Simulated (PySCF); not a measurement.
SMILES CC(C)C[SiH3] (C₄H₁₂Si), GFN2-xTB optimised geometry.

```
17

C      1.39    -0.07     0.00
C     -0.13    -0.07     0.00
C     -0.65    -0.84    -1.21
C     -0.69     1.36     0.00
Si    -0.24     2.41     1.52
H      1.78     0.39     0.91
H      1.77    -1.08    -0.06
H      1.77     0.49    -0.86
H     -0.48    -0.58     0.91
H     -0.32    -0.37    -2.13
H     -1.74    -0.87    -1.21
H     -0.29    -1.86    -1.20
H     -0.36     1.86    -0.91
H     -1.78     1.30    -0.07
H     -0.41     1.61     2.74
H     -1.13     3.57     1.56
H      1.15     2.89     1.44
```

Density from B3LYP/def2-SVP in PySCF at that geometry.

Minimum of the electron density along straight lines between bonded atoms, close to the bond critical point (lines longer than 1.1 times the sum of covalent radii, or with two minima, are not listed):

| bond | length / Å | ρ at the minimum / e bohr⁻³ | ∇²ρ there / e bohr⁻⁵ | position (fraction from the first atom) |
|---|---|---|---|---|
| C1–C2 | 1.525 | 0.247 | -0.57 | 0.50 |
| C2–C3 | 1.529 | 0.245 | -0.57 | 0.50 |
| C2–C4 | 1.530 | 0.242 | -0.54 | 0.50 |
| C4–Si5 | 1.902 | 0.112 | 0.30 | 0.62 |
| C1–H6 | 1.087 | 0.277 | -1.01 | 0.62 |
| C1–H7 | 1.088 | 0.277 | -1.01 | 0.62 |
| C1–H8 | 1.088 | 0.276 | -1.01 | 0.62 |
| C2–H9 | 1.096 | 0.276 | -0.99 | 0.62 |
| C3–H10 | 1.089 | 0.276 | -1.01 | 0.62 |
| C3–H11 | 1.088 | 0.277 | -1.01 | 0.62 |
| C3–H12 | 1.088 | 0.277 | -1.01 | 0.62 |
| C4–H13 | 1.093 | 0.271 | -0.95 | 0.62 |
| C4–H14 | 1.093 | 0.271 | -0.95 | 0.62 |
| Si5–H15 | 1.465 | 0.116 | 0.33 | 0.49 |
| Si5–H16 | 1.465 | 0.116 | 0.33 | 0.49 |
| Si5–H17 | 1.465 | 0.116 | 0.33 | 0.49 |
